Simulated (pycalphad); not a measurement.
Source of the numbers: pycalphad with the COST 507 light-alloy database (1999); pressure 1 atm. The data set is of 1999 and partly superseded. Amounts are mole fractions of atoms. Diffusion is slow at the low end, where real alloys seldom reach equilibrium.

Task: Give the equilibrium state of Mg-82.1Y (at.%) at 177 °C.

Result: HCP_A3, fraction 0.647, with 99.65 Y at.%; MGY_GAMMA, fraction 0.353, with 50.0 Y at.%.

Task: Give the equilibrium state of Mg-82.1Y (at.%) at 1057 °C.

Result: BCC_A2, fraction 0.550, with 78.4 Y at.%; HCP_A3, fraction 0.450, with 86.6 Y at.%.

Database names, with the compositions (at.%) that they take in these runs: MGY_GAMMA: Mg 50 Y 50. BCC_A2 is bcc; HCP_A3 is hcp.
